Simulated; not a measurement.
Input file for the program: R-B3LYP/def2-TZVPPD on CH6AsBr (a complex), monomers drawn apart or pushed together. Files ending in .json are basis or fitting sets from the Basis Set Exchange.

Input for the program:
```yaml
crystal:
  periodic: [false, false, false]
  atoms:
    - {symbol: As, position_ang: [-0.16200513, 0.17629576, -0.31535778]}
    - {symbol: H, position_ang: [-1.20082346, -0.91808891, -0.51505773]}
    - {symbol: H, position_ang: [0.96449427, -0.83068732, -0.13223707]}
    - {symbol: H, position_ang: [0.09795560, 0.29750990, -1.81486621]}
    - {symbol: C, position_ang: [-1.42468264, 0.44520688, 6.40476245]}
    - {symbol: Br, position_ang: [-1.26437170, -1.49550692, 6.19391165]}
    - {symbol: H, position_ang: [-1.25955909, 0.88806068, 5.42859642]}
    - {symbol: H, position_ang: [-0.67017430, 0.75975393, 7.11711072]}
    - {symbol: H, position_ang: [-2.42373263, 0.65239998, 6.77169888]}
basis:
  gaussian:
    orbitals: def2-TZVPPD.json
hamiltonian:
  xc: {name: B3LYP}
scf: {lower_state_search: off}
```

The log:

```
Functional definition: B3LYP
[...]
these checks for a lower state are left out or cut short: stability, starts, cluster_reference, orbital_swaps, neighbouring_geometries, increment
integrals: 0.17 GiB planned
1416 factors; their error is unknown
mean field: 1.48 GiB planned
mean field evaluation 1: about -132019.8278 eV, gradient 4.6e1 eV
mean field evaluation 2: about -132015.9552 eV, gradient 5.7e1 eV
mean field evaluation 4: about -132024.5286 eV, gradient 1.8e0 eV
mean field evaluation 8: about -132024.9667 eV, gradient 2.1e-1 eV
mean field evaluation 16: about -132024.9668 eV, gradient 3.6e-6 eV
mean field -132024.96677124 eV, -4851.8280391065 hartree, gradient 3.7e-6 eV, S^2 0.000000; 0 other end points of the search recorded, 0 dependent functions left out
reference -132024.96712693 eV, -4851.8280521779 hartree; 40, 40 occupied and 210, 210 virtual orbitals, 1416 factors
Total energy: -132024.96712693 eV, -4851.8280521779 hartree
Checks for a lower state left out: stability, starts, cluster_reference, orbital_swaps, neighbouring_geometries, increment
```

Self-consistency was reached.

Cost: very roughly 10 core-seconds.
